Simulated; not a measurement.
**Quick settings and what they miss: PtPb (P1, 4 atoms in the cell)**

Self-consistent single point.

```yaml
crystal:
  lattice:
    - [4.32708, 0.00000, 0.00000]
    - [-2.16354, 3.74736, 0.00000]
    - [0.00000, 0.00000, 5.52479]
  atoms:
    - { symbol: Pt, position: [0.99405, 0.99557, 0.49428] }
    - { symbol: Pt, position: [0.99803, 0.00183, 0.00198] }
    - { symbol: Pb, position: [0.33616, 0.66724, 0.25145] }
    - { symbol: Pb, position: [0.67176, 0.33536, 0.75229] }
```

Method: PBEsol, harder PAW files (source: dft) made with PBE (plane waves).

Base settings: basis.ecutwfc = 580 eV; kpoints.mp_grid.grid = 8 8 6; hamiltonian.xc = pbesol; hamiltonian.pseudopotentials = {kind: paw, source: dft}; scf.occupations.method = cold; scf.occupations.width = 0.2 eV.

Tight run (finer mesh or higher cutoff; not a proven limit): basis.ecutwfc: 580 eV → 810 eV; kpoints.mp_grid.grid: 8 8 6 → 11 11 9; scf.convergence.dr2_threshold: default (1e-07 eV) → 1e-09 eV. It gave Fermi level (on the code's own zero) 16.34 eV; pressure -2.23 GPa; largest force (vector length) 0.468 eV/Å.

Quick runs, as changes from the base:
- A: the base itself
- B: basis.ecutwfc: 580 eV → 290 eV; kpoints.mp_grid.grid: 8 8 6 → 8 8 8; hamiltonian.xc: pbesol → lda [LDA (PW92)]
- C: kpoints.mp_grid.grid: 8 8 6 → 4 4 4; scf.occupations.method: cold → methfessel_paxton
- D: basis.ecutwfc: 580 eV → 465 eV; kpoints.mp_grid.grid: 8 8 6 → 6 6 6; scf.occupations.method: cold → gaussian; scf.occupations.width: 0.2 eV → 0.272 eV
- E: basis.ecutwfc: 580 eV → 405 eV; kpoints.mp_grid.grid: 8 8 6 → 8 8 8; hamiltonian.xc: pbesol → lda; scf.occupations.method: cold → methfessel_paxton; kpoints.mp_grid.shift: default → 0.5 0.5 0.5 [LDA (PW92)]
- F: basis.ecutwfc: 580 eV → 405 eV; kpoints.mp_grid.grid: 8 8 6 → 4 4 4

Energies are extrapolated to zero smearing width, which holds to low order in the width alone.

Dashes: energy of B, E, another energy zero; time of B, C, D, F, under 30 s.

† marks runs with another functional, U, potentials or spin treatment: their distance from the tight run is not a convergence error alone.

The count of work is k-points × plane waves × bands × iterations; it is no time. Core times come from one kind of shared machine and are given to one figure; runs under 30 s give none.

Pressures in the table are the program's without its Pulay estimate, at a fixed set of plane waves; the tight run's value above holds the estimate.

The starting cell comes from a database of computed structures (which also holds hypothetical and non-ambient phases and stackings), without a prior relaxation at this level. Its atoms were displaced at random from the sites of space group no. 194. Spin polarisation is off.

| run | energy less tight (meV/atom) | pressure less tight (GPa) | largest miss in a force vector (eV/Å) | count of work / tight | core time / tight (rough) |
|---|---|---|---|---|---|
| A | -3.5 | -0.05 | 0.005 | 0.17 | 0.1 |
| B† | – | -264.32 | 0.090 | 0.079 | – |
| C | 4.1 | 0.66 | 0.039 | 0.036 | – |
| D | 29.6 | -2.07 | 0.004 | 0.069 | – |
| E† | – | -17.83 | 0.021 | 0.13 | 0.1 |
| F | 227.1 | -13.78 | 0.041 | 0.021 | – |

Among the runs at the tight run's level, the energy misses run from 3.5 to 227.1 meV/atom.

Keys are those of the program.
